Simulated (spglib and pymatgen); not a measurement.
# LaSbRh in Pnma

Space group Pnma (No. 62); a = 7.596 Å, b = 4.686 Å, c = 7.918 Å, α = β = γ = 90.00°

```json
[
 {"atom": "La", "site": "4c", "symmetry": ".m.", "x": "0.0173", "y": "0.2500", "z": "0.6970"},
 {"atom": "Sb", "site": "4c", "symmetry": ".m.", "x": "0.1839", "y": "0.2500", "z": "0.0883"},
 {"atom": "Rh", "site": "4c", "symmetry": ".m.", "x": "0.3063", "y": "0.2500", "z": "0.4139"}
]
```

All Rh atoms are moved by 0.15 Å along [001], the rest is kept.

**Question.** Which space group has the crystal after this change?

**Answer.** Orthorhombic, point group mm2 (order 4, from 8), Pearson symbol oP12. (No energy is implied.) Sites in one of the equivalent settings:

Space group Pmn2₁ (No. 31); a = 4.6857 Å, b = 7.5962 Å, c = 7.9176 Å, α = β = γ = 90.00°

```tsv
atom	site	symmetry	x	y	z
La	2a	m..	0.5000	0.2327	0.1970
La	2a	m..	0.0000	0.2673	0.8030
Sb	2a	m..	0.0000	0.9339	0.0883
Sb	2a	m..	0.0000	0.4339	0.4117
Rh	2a	m..	0.0000	0.0563	0.3949
Rh	2a	m..	0.0000	0.5563	0.0672
```

Structure: Materials Project mp-1211458, relaxed with DFT. Worked out with spglib and pymatgen to 0.01 Å.
